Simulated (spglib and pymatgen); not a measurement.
Space group Pnma (No. 62); a = 11.6971 Å, b = 3.7995 Å, c = 13.7271 Å, α = 90.00°, β = 90.00°, γ = 90.00°

| atom | site | symmetry | x | y | z |
|---|---|---|---|---|---|
| Sr | 4c | .m. | 0.2391 | 0.2500 | 0.6665 |
| Sc | 4c | .m. | 0.0600 | 0.2500 | 0.8906 |
| Sc | 4c | .m. | 0.0808 | 0.2500 | 0.4015 |
| S | 4c | .m. | 0.0863 | 0.2500 | 0.0749 |
| S | 4c | .m. | 0.0277 | 0.7500 | 0.2844 |
| S | 4c | .m. | 0.3774 | 0.2500 | 0.0267 |
| S | 4c | .m. | 0.2963 | 0.2500 | 0.3399 |

### Question
Expand the sites to the full conventional cell.

### Answer
28 atoms, in fractional coordinates:

```
atom       x       y       z
----  ------  ------  ------
Sr    0.2391  0.2500  0.6665
Sr    0.2609  0.7500  0.1665
Sr    0.7391  0.2500  0.8335
Sr    0.7609  0.7500  0.3335
Sc    0.0600  0.2500  0.8906
Sc    0.4400  0.7500  0.3906
Sc    0.5600  0.2500  0.6094
Sc    0.9400  0.7500  0.1094
Sc    0.0808  0.2500  0.4015
Sc    0.4192  0.7500  0.9015
Sc    0.5808  0.2500  0.0985
Sc    0.9192  0.7500  0.5985
S     0.0863  0.2500  0.0749
S     0.4137  0.7500  0.5749
S     0.5863  0.2500  0.4251
S     0.9137  0.7500  0.9251
S     0.0277  0.7500  0.2844
S     0.4723  0.2500  0.7844
S     0.5277  0.7500  0.2156
S     0.9723  0.2500  0.7156
S     0.1226  0.7500  0.5267
S     0.3774  0.2500  0.0267
S     0.6226  0.7500  0.9733
S     0.8774  0.2500  0.4733
S     0.2037  0.7500  0.8399
S     0.2963  0.2500  0.3399
S     0.7037  0.7500  0.6601
S     0.7963  0.2500  0.1601
```

Coordinates from mp-17678 of the Materials Project (computed, not measured). By spglib and pymatgen, symprec 0.01 Å.
